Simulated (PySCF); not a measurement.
B3LYP has the VWN-RPA correlation part, as in Gaussian. 

## H6GaSi2, SMILES `[SiH3][Ga][SiH3]` (charge 0, multiplicity 2)

Method: B3LYP-D3(BJ)/def2-TZVP (PySCF).

- highest occupied spin orbital: -5.13 eV
- dipole moment: 0.49 D
- total energy: -2507.5323 Ha
- cost: very roughly 2.3 core-minutes

Bond lengths (Å): Si1–Ga2 2.468, Si1–H4 1.484, Si1–H5 1.488, Si1–H6 1.488, Ga2–Si3 2.468, Si3–H7 1.489, Si3–H8 1.484, Si3–H9 1.488. Angles (°): Ga2–Si1–H4 112.2, Ga2–Si1–H5 107.8, Ga2–Si1–H6 112.9, H4–Si1–H5 107.8, H4–Si1–H6 108.0, H5–Si1–H6 108.1, Si1–Ga2–Si3 121.2, Ga2–Si3–H7 107.7, Ga2–Si3–H8 112.1, Ga2–Si3–H9 112.9, H7–Si3–H8 107.8, H7–Si3–H9 108.1, H8–Si3–H9 108.0.
Charge 0, spin multiplicity 2.
